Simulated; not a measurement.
**Boundaries of InP (zinc blende)**

These are PBE (plane waves to 420 eV, PAW) values and carry that method's errors.

Bicrystals with two boundaries some 10 Å apart, atoms and the length along the normal relaxed, lowest of one or two starts chosen by a machine-learned potential; each energy is an upper bound, since the start may be metastable, and small differences lie within the k-point error.

No spin-orbit coupling.

| boundary | boundary energy (J/m²) |
|---|---|
| Σ9 (221) [1-10] symmetric tilt | 0.36 |
| Σ3 (112) [1-10] symmetric tilt, 4 atoms not 4-fold | 0.88 |
| Σ11 (332) [1-10] symmetric tilt, 2 atoms not 4-fold | 0.58 |
| Σ3 (111) [1-10] symmetric tilt (twin orientation) | [?] |
| Σ19 (331) [1-10] symmetric tilt | [?] |
| Σ5 (310) [001] symmetric tilt | 0.48 |

Task: What belongs in the gaps?

Result: 
- Σ3 (111) [1-10] symmetric tilt (twin orientation), boundary energy (J/m²): 0.015
- Σ19 (331) [1-10] symmetric tilt, boundary energy (J/m²): 0.40
